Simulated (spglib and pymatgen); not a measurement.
```cif
data_F24Pb8Zn4
_chemical_formula_sum 'Zn4 Pb8 F24'
_space_group_name_H-M_alt 'P42/ncm :1'
_space_group_IT_number 138
_space_group_name_Hall 'P 4n 2ab -1n'
_cell_length_a 5.64752
_cell_length_b 5.64752
_cell_length_c 15.90396
_cell_angle_alpha 90.000
_cell_angle_beta 90.000
_cell_angle_gamma 90.000
loop_
_space_group_symop_operation_xyz
  'x, y, z'
  '-y+1/2, x+1/2, z+1/2'
  '-x, -y, z'
  'y+1/2, -x+1/2, z+1/2'
  'x+1/2, -y+1/2, -z'
  '-y, -x, -z+1/2'
  '-x+1/2, y+1/2, -z'
  'y, x, -z+1/2'
  '-x+1/2, -y+1/2, -z+1/2'
  'y, -x, -z'
  'x+1/2, y+1/2, -z+1/2'
  '-y, x, -z'
  '-x, y, z+1/2'
  'y+1/2, x+1/2, z'
  'x, -y, z+1/2'
  '-y+1/2, -x+1/2, z'
loop_
_atom_site_label
_atom_site_type_symbol
_atom_site_symmetry_multiplicity
_atom_site_Wyckoff_symbol
_atom_site_fract_x
_atom_site_fract_y
_atom_site_fract_z
_atom_site_occupancy
Zn1 Zn 4 d 0.75000 0.75000 0.75000 1
Pb1 Pb 8 i 0.25921 0.24079 0.09451 1
F1 F 4 e 0.00000 0.50000 0.00825 1
F2 F 4 b 0.00000 0.00000 0.00000 1
F3 F 4 e 0.00000 0.50000 0.21581 1
F4 F 8 i 0.69655 0.19655 0.12763 1
F5 F 4 a 0.00000 0.00000 0.25000 1
```

Problem. Compute the powder pattern for Cu Kα radiation (λ = 1.54184 Å).

Solution. Simulated powder pattern, Cu Kα, λ = 1.54184 Å (kinematic, ideal powder, no thermal factors, no anomalous dispersion; the 30 strongest lines at most, above 1 %, up to 2θ = 90°):

```csv
2θ (°),d (Å),I/Imax (%),hkl
11.13,7.952,6.3,(002)
22.36,3.976,7.5,(004)
22.96,3.873,13,(111)
27.97,3.190,100,(113)
31.69,2.824,34,(200)
33.68,2.661,1.9,(202)
33.82,2.651,14,(006)
39.13,2.302,22,(204)
45.42,1.997,23,(220)
45.96,1.975,8.9,(117)
47.02,1.933,26,(206)
51.20,1.784,3.2,(224)
51.49,1.775,4.0,(311)
54.20,1.692,34,(313)
56.99,1.616,13,(119)
57.81,1.595,12,(226)
57.99,1.590,1.9,(0 0 10)
66.19,1.412,6.6,(400)
66.61,1.404,6.5,(317)
67.60,1.386,3.7,(2 0 10)
73.33,1.291,7.1,(333)
75.25,1.263,5.5,(420)
75.72,1.256,10,(319)
76.44,1.246,5.5,(406)
76.59,1.244,3.5,(2 2 10)
79.66,1.204,4.3,(424)
79.97,1.200,2.3,(2 0 12)
82.46,1.170,3.4,(1 1 13)
85.10,1.140,9.2,(426)
88.56,1.104,2.7,(2 2 12)
```

Coordinates from mp-20006 of the Materials Project (computed, not measured). (spglib and pymatgen; tolerance 0.01 Å.)
